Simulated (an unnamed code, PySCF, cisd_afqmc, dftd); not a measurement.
Reaction: CHF3 (fluoroform, SMILES FC(F)F) → CF3 (SMILES F[C](F)F, doublet) + H (doublet) (the C-H bond breaks)
Each species at its own B3LYP-D3(BJ)/def2-TZVP minimum (unnamed code).

Property: bond dissociation energy (enthalpy at 298 K, ideal-gas terms from PySCF's Hessians at B3LYP-D3(BJ)/def2-TZVP), in kJ/mol. Radicals and triplets start from unrestricted determinants; spin-orbit coupling is neglected. Cores are frozen in correlated methods. Rows without X2C or -DK are non-relativistic. AFQMC/CISD: phaseless, guided by CISD from CCSD amplitudes; bars are statistical, one sigma. Outlying blocks are dropped, and bars are widened where a walk drifts. Over all cases where full CI ran beside it in this data, AFQMC minus full CI had a median of +0.1 mEh and passed +0.4 mEh in a tenth of the cases. CBS(X,Y): correlation extrapolated as X^-3, Hartree-Fock from the larger set. A bracket is a step between two methods taken in the basis named. Functionals run without relativity, which enters their misses. '+ core + X2C': CCSD(T) terms for core correlation (cc-pwCVTZ) and scalar relativity (cc-pVTZ-DK). Where a partner has so few electrons that a lower coupled-cluster level is exact, that level stands in.

From measured enthalpies of formation at 298 K: 106.5 kcal/mol (Active Thermochemical Tables 1.112 (ions: stationary electron), as tabulated in the package chemicals). The calculations leave out spin-orbit terms.

| level | program | bond dissociation energy (kJ/mol) | error against that value |
|---|---|---|---|
| PBE-D3(BJ)/def2-TZVPD | unnamed code + dftd3 | 419.0 | -26.7 |
| r2SCAN-D3(BJ)/def2-TZVPD | unnamed code + dftd3 | 418.3 | -27.4 |
| r2SCAN-D4/def2-TZVPD | unnamed code + dftd4 | 418.3 | -27.4 |
| PBE0-D3(BJ)/def2-TZVPD | unnamed code + dftd3 | 423.7 | -22.0 |
| PBE0-D4/def2-TZVPD | unnamed code + dftd4 | 423.6 | -22.1 |
| r2SCANh/def2-TZVPD | unnamed code | 418.9 | -26.8 |
| CAM-B3LYP-D3(BJ)/def2-TZVPD | unnamed code + dftd3 | 435.2 | -10.5 |
| MP2/CBS(cc-pVTZ,cc-pVQZ) | unnamed code | 446.5 | 0.8 |
| CCSD/cc-pVTZ | unnamed code | 440.9 | -4.8 |
| CCSD(T)/cc-pVDZ | unnamed code | 425.5 | -20.2 |
| CCSD(T)/cc-pVQZ | unnamed code | 445.9 | 0.2 |
| CCSDT(Q)/cc-pVDZ | unnamed code | 425.0 | -20.7 |
| AFQMC/CISD/cc-pVTZ | cisd_afqmc | 442.9 ± 1.9 | -2.8 |
| CCSD(T)/CBS(cc-pVTZ,cc-pVQZ) + [AFQMC/CISD - CCSD(T)]/cc-pVTZ + core + X2C | unnamed code + cisd_afqmc | 450.5 ± 1.9 | 4.8 |
| CCSD(T)/CBS(cc-pVTZ,cc-pVQZ) + [CCSDT(Q) - CCSD(T)]/cc-pVDZ + core + X2C | unnamed code | 449.2 | 3.5 |
